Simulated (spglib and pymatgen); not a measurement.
HoAlB4: a form to analyse

HoAlB₄: orthorhombic, a = 5.9318 Å, b = 11.5026 Å, c = 3.5400 Å, α = 90.00°, β = 90.00°, γ = 90.00°.

Problem. Compute d for (3 2 -2) and (-2 3 0) and their interplanar angle.

Solution. d(3 2 -2) = 1.285 Å, d(-2 3 0) = 2.346 Å, angle between normals 112.2°; both lie in the zone [6 4 13].

Problem. Compute d for (-1 0 3) and (-1 2 0) and their interplanar angle.

Solution. d(-1 0 3) = 1.157 Å, d(-1 2 0) = 4.129 Å, angle between normals 82.2°; both lie in the zone [-6 -3 -2].

Problem. Compute d for (3 2 -1) and (3 -1 1) and their interplanar angle.

Solution. d(3 2 -1) = 1.653 Å, d(3 -1 1) = 1.707 Å, angle between normals 63.0°; both lie in the zone [1 -6 -9].

Coordinates from mp-1212096 of the Materials Project (computed, not measured). (spglib and pymatgen; tolerance 0.01 Å.)
